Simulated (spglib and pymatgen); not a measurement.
Space group I4/mcm (No. 140); a = 9.5757 Å, b = 9.5757 Å, c = 4.8531 Å, α = 90.00°, β = 90.00°, γ = 90.00°

```
atom  site  symmetry       x       y       z
----  ----  --------  ------  ------  ------
V      16k       m..  0.2286  0.0749  0.0000
V       4b      -42m  0.0000  0.5000  0.2500
Ge      8h      m.2m  0.1664  0.3336  0.0000
Ge      4a       422  0.0000  0.0000  0.2500
```

Question: Decompose the zone-centre vibrations into irreducible representations and say which are IR or Raman active.

Answer: Point group 4/mmm, 16 atoms in the primitive cell, 48 modes. Γ = 3A1g + 4A2g + 3B1g + 4B2g + 5Eg + A1u + 4A2u + 2B1u + B2u + 8Eu. Acoustic: A2u + Eu. IR active: 3A2u + 7Eu. Raman active: 3A1g + 3B1g + 4B2g + 5Eg. Silent: 4A2g + A1u + 2B1u + B2u. (Labels as in phonopy's character tables, standard setting.)

Structure: Materials Project mp-1105285, relaxed with DFT. Analysis: spglib and pymatgen, 0.01 Å.
